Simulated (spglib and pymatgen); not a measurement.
# NdZnGe in P6₃/mmc

Space group P6₃/mmc (No. 194); a = 4.2578 Å, b = 4.2578 Å, c = 16.6177 Å, α = 90.00°, β = 90.00°, γ = 120.00°

| atom | site | symmetry | x | y | z |
|---|---|---|---|---|---|
| Nd | 2b | -6m2 | 0.0000 | 0.0000 | 0.2500 |
| Nd | 2a | -3m. | 0.0000 | 0.0000 | 0.0000 |
| Zn | 4f | 3m. | 0.3333 | 0.6667 | 0.1419 |
| Ge | 4f | 3m. | 0.6667 | 0.3333 | 0.1166 |

What layers does a cut along (110) meet, and what is the surface unit cell?

Surface mesh 7.375 Å × 16.618 Å, angle 90.0°, area 122.55 Å². The stacking repeats (up to a lateral shift) every 2.129 Å. Layers (atoms within 0.1 Å grouped), per mesh:

```
layer  height (Å)        atoms  gap to next (Å)
-----  ----------  -----------  ---------------
1            0.00  Ge4 Zn4 Nd4             2.13
```

The structure is the DFT-relaxed one (GGA, GGA+U or r2SCAN) of Materials Project entry mp-1209836. By spglib and pymatgen, symprec 0.01 Å.
